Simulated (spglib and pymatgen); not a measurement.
**TmAgTe2 in P-42₁m**

Space group P-42₁m (No. 113); a = b = 7.091 Å, c = 4.608 Å, α = β = γ = 90.00°

```
atom  site  symmetry       x       y       z
----  ----  --------  ------  ------  ------
Tm      2c      2.mm  0.0000  0.5000  0.2031
Ag      2a      -4..  0.0000  0.0000  0.0000
Te      4e       ..m  0.2983  0.2017  0.2851
```

The cell is strained by +3 % along [100]; perpendicular directions and fractional coordinates are kept.

Task: What space group results, and how do the sites split?

Result: Orthorhombic, point group 222 (order 4, from 8), Pearson symbol oP8. Sites in one of the equivalent settings:

Space group P2₁2₁2 (No. 18); a = 7.091 Å, b = 7.304 Å, c = 4.608 Å, α = 90.00°, β = 90.00°, γ = 90.00°

```tsv
atom	site	symmetry	x	y	z
Tm	2b	..2	0.0000	0.5000	0.2031
Ag	2a	..2	0.0000	0.0000	0.0000
Te	4c	1	0.7018	0.2018	0.2851
```

Coordinates from mp-1078600 of the Materials Project (computed, not measured). By spglib and pymatgen, symprec 0.01 Å.
